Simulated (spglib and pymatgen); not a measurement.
```cif
data_Fe4Ho2Si4
_chemical_formula_sum 'Ho2 Fe4 Si4'
_space_group_name_H-M_alt 'I4/mmm'
_space_group_IT_number 139
_space_group_name_Hall '-I 4 2'
_cell_length_a 3.86955
_cell_length_b 3.86955
_cell_length_c 9.80641
_cell_angle_alpha 90.000
_cell_angle_beta 90.000
_cell_angle_gamma 90.000
loop_
_atom_site_label
_atom_site_type_symbol
_atom_site_symmetry_multiplicity
_atom_site_Wyckoff_symbol
_atom_site_fract_x
_atom_site_fract_y
_atom_site_fract_z
_atom_site_occupancy
Ho1 Ho 2 a 0.00000 0.00000 0.00000 1
Fe1 Fe 4 d 0.00000 0.50000 0.25000 1
Si1 Si 4 e 0.00000 0.00000 0.37216 1
```

Question: List the strongest reflections for Cu Kα radiation (λ = 1.54184 Å).

Answer: Simulated powder pattern, Cu Kα, λ = 1.54184 Å (kinematic, ideal powder, no thermal factors, no anomalous dispersion; the 30 strongest lines at most, above 1 %, up to 2θ = 90°):

```tsv
2θ (°)	I/Imax (%)	hkl
18.09	2.8	(002)
24.73	56	(101)
32.73	9.8	(110)
35.97	62	(103)
36.66	17	(004)
37.65	100	(112)
46.96	38	(200)
50.73	1.3	(202)
52.29	20	(105)
53.79	15	(211)
60.54	27	(213)
61.01	15	(204)
66.66	19	(116)
68.60	12	(220)
71.64	2.9	(107)
72.90	15	(215)
74.15	2.8	(301)
77.94	4.1	(008)
78.10	2.0	(310)
79.96	6.2	(303)
80.38	6.6	(224)
80.98	20	(312)
87.12	1.6	(118)
```

Structure: Materials Project mp-3191, relaxed with DFT. By spglib and pymatgen, symprec 0.01 Å.
